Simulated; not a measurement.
Planning a run of the program on K2LiScI6 (double perovskite (elpasolite)) (Fm-3m). The input:

The structure was built from a prototype and need not be the compound's stable phase.

```yaml
crystal:
  lattice:
    - [0.0, 5.8553772128, 5.8553772128]
    - [5.8553772128, 0.0, 5.8553772128]
    - [5.8553772128, 5.8553772128, 0.0]
  atoms:
    - { symbol: K, position: [0.25, 0.25, 0.25] }
    - { symbol: K, position: [0.75, 0.75, 0.75] }
    - { symbol: Li, position: [0.0, 0.0, 0.0] }
    - { symbol: Sc, position: [0.5, 0.5, 0.5] }
    - { symbol: I, position: [0.2533847642, 0.7466152358, 0.7466152358] }
    - { symbol: I, position: [0.2533847642, 0.7466152358, 0.2533847642] }
    - { symbol: I, position: [0.7466152358, 0.2533847642, 0.7466152358] }
    - { symbol: I, position: [0.7466152358, 0.2533847642, 0.2533847642] }
    - { symbol: I, position: [0.7466152358, 0.7466152358, 0.2533847642] }
    - { symbol: I, position: [0.2533847642, 0.2533847642, 0.7466152358] }
kpoints:
  mp_grid: { grid: [4, 4, 4] }
hamiltonian:
  xc: pbe
scf:
  occupations: { method: fixed }
gw:
  n_empty_bands: 652
  ecut_chi: 150
  qp_bands: [v1, c1]
  qp_kpoints: []
  bse:
    transition_bands: [v18, c7]
    qp_source: scissors
    spin: both
    broadening: 0.15
    e_max: 10
    de: 0.1
    n_excitons: 12
    scissors: 2.159
```

```sh
dft run input.yaml --threads 8 --pin off --max-ram 17510MiB --backend cpu --events-out ev --progress --plain --runs-dir out
```

Question: How long will it take on 8 threads of Arm Neoverse V2, shared host, and how much memory?

It took 9.9 min; on shared hardware allow 4.9 min to 20 min. Peak host memory was 9.1 GiB. The sizes that set the cost: 7799 plane waves a state, 8 irreducible k points, 719 bands summed, 1687 plane waves in the screening, 8064 rows in the electron-hole matrix and 7 SCF cycles.

The kernel grows as the square of the matrix size, and full diagonalisation as its cube.

[Paths, hosts, dates, memory and timing lines, banners, echoed tables and standing remarks are left out of the program output.]

[Logs are printed without paths, hosts, clocks, repeated set-up lines and the standing remarks that a program may print on its own settings, such as how far it seeks lower states.]

[Runs of the session that timed out or met a known fault of the program may be left out.]

[Cells called generated may have been cut or substituted from an entry of the Crystallography Open Database or the Materials Project.]

[Hosts, paths, dates, database ids (printed as entryN), source tags and the programs' standing remarks are cut or masked in the printed files.]
